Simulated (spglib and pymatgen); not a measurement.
## CuH4(OF)2 in C2/m

Space group C2/m (No. 12); a = 6.817 Å, b = 7.338 Å, c = 3.377 Å, α = γ = 90.00°, β = 110.86°

```csv
atom,site,symmetry,x,y,z
Cu,2a,2/m,0.0000,0.0000,0.0000
H,8j,1,0.1098,0.3388,0.2027
O,4g,2,0.0000,0.2604,0.0000
F,4i,m,0.2333,0.0000,0.5449
```

### Question
Do the factor-group analysis of the Γ-point phonons.

### Answer
Point group 2/m, 9 atoms in the primitive cell, 27 modes. Γ = 6Ag + 6Bg + 6Au + 9Bu. Acoustic: Au + 2Bu. IR active: 5Au + 7Bu. Raman active: 6Ag + 6Bg. Silent: none. (Labels as in phonopy's character tables, standard setting.)

Structure: Materials Project mp-632759, relaxed with DFT. (spglib and pymatgen; tolerance 0.01 Å.)
